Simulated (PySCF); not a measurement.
## Computed properties of Ge(H)2(SeH)2 (GeH4Se2), SMILES [GeH2]([SeH])[SeH]

Ge(H)2(SeH)2 (GeH4Se2), SMILES [SeH][GeH2][SeH]. The structure is a stationary point at PBE0-D3(BJ)/def2-SVP. The structure was generated by enumeration, and PubChem lists no compound with its InChIKey, so it may never have been made. One conformer was computed; it need not be the lowest. All values are computed for the isolated molecule unless a solvent is named; none is compared with measurement here.

**Structure.** The optimised structure has C2 symmetry. All 15 harmonic modes at PBE0-D3(BJ)/def2-SVP (PySCF) are real, so it is a minimum. With heavy atoms numbered as in [GeH2:1]([SeH:2])[SeH:3], the shortest bond between them is Ge1–Se2 at 2.354 Å and the longest Ge1–Se3 at 2.354 Å.

**Vibrations.** The strongest infrared lines (harmonic, unscaled, degenerate partners summed) lie at 765 cm⁻¹ (125 km/mol, H 97 %), 2168 cm⁻¹ (90 km/mol, H 98 %), 2156 cm⁻¹ (86 km/mol, H 99 %). The softest mode is at 80 cm⁻¹ and the zero-point energy is 20.3 kcal/mol.

**Electronic structure.** ωB97X/def2-TZVP (PySCF) places the frontier levels at -9.18 and 0.97 eV, a gap of 10.15 eV, and gives a dipole moment of 0.34 D and a mean polarisability of 84.4 bohr³. PBE/def2-TZVP (PySCF) at the same geometry gives -5.82 and -1.85 eV, so its gap is 6.18 eV narrower. An orbital gap is neither the optical nor the fundamental gap.

**Excitations.** TDDFT-ωB97X/def2-SVPD (PySCF) has S1 at 4.85 eV (256 nm, f = 0.021, weak); the most intense of the 10 singlets computed lies at 7.31 eV (f = 0.16). T1 (TDA) is at 4.43 eV. TDDFT-PBE/def2-SVPD (PySCF) puts S1 at 4.08 eV. No vertical singlet excitation falls in the visible range (under 3.1 eV).

**NMR.** GIAO shifts at B3LYP/pcSseg-1 (PySCF) (non-relativistic, atoms alike by connectivity averaged): ¹H from 0.9 to 5.9 ppm against TMS.
